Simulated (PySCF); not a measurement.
Gas-phase reaction: SiH2 + 3 SiHCl2 = Si2H5 + 2 SiCl3

Computed with PySCF (xtb for GFN2) and rigid-rotor harmonic-oscillator thermochemistry at 1 bar. † marks an energy on the PBE0/def2-TZVP geometry and frequencies; other levels use their own. MP2 freezes the core. 6-31G* has spherical d functions here. Open shells (unrestricted): SiHCl2 (multiplicity 2), Si2H5 (multiplicity 2), SiCl3 (multiplicity 2); the rest are closed-shell singlets. GFN2 has no spin-polarisation term. B3LYP is the form with VWN-RPA correlation. SiHCl2, Si2H5: computed as isolated molecules; such fragments, hydroxides, amides, oligomers or adducts are transient or little studied in the gas. MP2 isn't extrapolated to the basis-set limit; its ΔH°(298 K) is -249.6 kJ in def2-SVP and -251.9 kJ in def2-TZVPP. The harmonic model lacks anharmonicity and excited electronic states, which grow with temperature; levels with a mode under 35 cm⁻¹ are left out. Internal rotation in Si2H5 is treated as a harmonic vibration of one conformer, which makes the entropy rough.

```
level              ΔE electronic, kJ  ΔH°(298 K), kJ  ΔS°(298 K), J/K  ΔG°(1600 K), kJ
-----------------  -----------------  --------------  ---------------  ---------------
B3LYP/6-31G*                    -234            -223             -165               24
GFN2-xTB                        -151            -143             -159               95
HF/6-31G*                       -209            -199             -170               55
MP2/def2-SVP†                   -260            -250             -165               -3
MP2/def2-TZVPP†                 -262            -252             -165               -5
PBE/def2-SVP                    -266            -256             -163              -13
r2SCAN/def2-TZVP†               -277            -267             -165              -20
```
ΔH° is lowest at r2SCAN/def2-TZVP† and highest at GFN2-xTB. No reference value is set beside these.
